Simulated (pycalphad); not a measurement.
An equivalent pycalphad script:

```python
from pycalphad import Database, equilibrium, calculate, variables as v
import numpy as np
db = Database('COST507.tdb')
comps = ['MG', 'AL', 'CU', 'VA']
phases = ['ALCU_DELTA', 'ALCU_EPSILON', 'ALCU_ETA', 'ALCU_PRIME', 'ALCU_THETA', 'ALCU_ZETA', 'ALMG_BETA', 'ALMG_EPS', 'ALMG_GAMMA', 'BCC_A2', 'CUMG2', 'FCC_A1', 'GAMMA_D83', 'GAMMA_H', 'HCP_A3', 'LAVES_C15', 'LAVES_C36', 'LIQUID', 'QPHASE', 'SPHASE', 'TAU', 'VPHASE']
eq = equilibrium(db, comps, phases, {v.X('AL'): 0.0066, v.X('CU'): 0.1965, v.T: np.arange(1050, 349, -25), v.P: 101325, v.N: 1}, output=['HM', 'SM'])
```

CALPHAD calculation (pycalphad, COST 507 light-alloy database (1999)), 1 atm. The data set is of 1999 and partly superseded. Amounts are mole fractions of atoms. Diffusion is slow at the low end, where real alloys seldom reach equilibrium.

Results at three of the temperatures:

```
T = 975.00 K, P = 101325 Pa, N = 1 mol of atoms
G = -53081 J/mol, H = 23459 J/mol, S = 78.50 J/(mol K)  (SER reference)
chemical potentials (J/mol): Mg -47555, Al -91696, Cu -74192
phase             fraction      x(Mg)      x(Al)      x(Cu)
LIQUID              1.0000     0.7969     0.0066     0.1965
```

```
T = 850.00 K, P = 101325 Pa, N = 1 mol of atoms
G = -43544 J/mol, H = 19375 J/mol, S = 74.02 J/(mol K)  (SER reference)
chemical potentials (J/mol): Mg -38240, Al -78879, Cu -63870
phase             fraction      x(Mg)      x(Al)      x(Cu)
LIQUID              1.0000     0.7969     0.0066     0.1965
```

```
T = 375.00 K, P = 101325 Pa, N = 1 mol of atoms
G = -18181 J/mol, H = -3817 J/mol, S = 38.31 J/(mol K)  (SER reference)
chemical potentials (J/mol): Mg -12482, Al -39497, Cu -40578
phase             fraction      x(Mg)      x(Al)      x(Cu)
CUMG2               0.5487     0.6667       none     0.3333
HCP_A3              0.4210     1.0000   6.05e-06    1.1e-07
LAVES_C15           0.0303     0.3333     0.2179     0.4488
```

Changes of the phase set, refined by bisection:

| T (°C) | phases above | phases below |
|---|---|---|
| 510.8 | LIQUID | CUMG2 + LIQUID |
| 482.6 | CUMG2 + LIQUID | CUMG2 + HCP_A3 + LIQUID |
| 481.2 | CUMG2 + HCP_A3 + LIQUID | CUMG2 + HCP_A3 + LAVES_C15 |

Database names, with the compositions (at.%) that they take in these runs: CUMG2: Mg 67 Cu 33; LAVES_C15: Cu 45-47 Mg 33 Al 19-22. HCP_A3 is hcp. An entry "none" or "no" means that the model of the phase leaves that element out.
